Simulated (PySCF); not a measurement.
Gas-phase reaction: 2 InCl3 + F2 = 2 InF + 3 Cl2

Energies from PySCF, thermal terms from the rigid-rotor harmonic-oscillator model, ideal gas at 1 bar. † marks an energy on the PBE0/def2-TZVP geometry and frequencies; other levels use their own. MP2 and CCSD(T) freeze the core. All species are closed-shell singlets. In: scalar-relativistic def2 core potential, no spin-orbit coupling. MP2 isn't extrapolated to the basis-set limit; its ΔH°(298 K) is 468.7 kJ in def2-SVP and 344.4 kJ in def2-TZVPP. CCSD(T) isn't extrapolated to the basis-set limit; its ΔH°(298 K) is 425.4 kJ in def2-SVP and 344.0 kJ in def2-TZVPP. The harmonic model lacks anharmonicity and excited electronic states, which grow with temperature; levels with a mode under 35 cm⁻¹ are left out. Soft modes under 120 cm⁻¹ make the harmonic entropy rough for InCl3.

| level | ΔE electronic, kJ | ΔH°(298 K), kJ | ΔS°(298 K), J/K | ΔG°(800 K), kJ |
|---|---|---|---|---|
| BLYP/def2-TZVP† | 198 | 191 | 257 | -10 |
| CCSD(T)/def2-SVP† | 432 | 425 | 257 | 224 |
| CCSD(T)/def2-TZVPP† | 351 | 344 | 257 | 143 |
| HF/def2-TZVP† | 385 | 378 | 257 | 177 |
| M06-2X/def2-TZVP† | 349 | 342 | 257 | 141 |
| MP2/def2-TZVPP† | 351 | 344 | 257 | 143 |
| PBE/def2-SVP | 351 | 344 | 256 | 143 |
| PBE0/def2-QZVP† | 308 | 301 | 257 | 100 |
| r2SCAN/def2-TZVP† | 354 | 347 | 257 | 146 |
| ωB97M-V/def2-TZVP† | 336 | 329 | 257 | 128 |
| ωB97X-V/def2-TZVP† | 359 | 353 | 257 | 151 |
ΔH° is lowest at BLYP/def2-TZVP† and highest at CCSD(T)/def2-SVP†. No reference value is set beside these.
